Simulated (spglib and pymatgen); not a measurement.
A powder of VGe2 is hexagonal.

Simulated powder pattern, Ag Kα, λ = 0.560885 Å (kinematic, ideal powder, no thermal factors, no anomalous dispersion; the 18 strongest lines at most, above 1 %, up to 2θ = 30°):

```
2θ (°)  I/Imax (%)
------  ----------
9.19           4.4
12.50          2.2
13.49           15
14.36          100
14.68           35
15.59          1.5
16.69           66
19.99          9.7
21.26          1.4
21.48          1.4
23.48          2.9
23.89           22
24.00           22
25.49           18
27.18           16
27.81          3.3
28.15           13
29.61          3.9
```

### Question
Assign Miller indices and find the cell.

### Answer
Centring P, a = 4.7742 Å, b = 4.7742 Å, c = 6.5840 Å, α = 90.00°, β = 90.00°, γ = 120.00°. Lines: 9.19° (1 0 -1 1), 12.50° (1 0 -1 2), 13.49° (1 1 -2 0), 14.36° (1 1 -2 1), 14.68° (0003), 15.59° (2 0 -2 0), 16.69° (1 1 -2 2), 19.99° (1 1 -2 3), 21.26° (2 1 -3 1), 21.48° (2 0 -2 3), 23.48° (3 0 -3 0), 23.89° (1 1 -2 4), 24.00° (3 0 -3 1), 25.49° (3 0 -3 2), 27.18° (2 2 -4 0), 27.81° (3 0 -3 3), 28.15° (1 1 -2 5), 29.61° (0006). The structure behind the pattern has space group P6₂22 (No. 180); the lines alone need not fix it.

Structure: Materials Project mp-1084800, relaxed with DFT. Analysis: spglib and pymatgen, 0.01 Å.
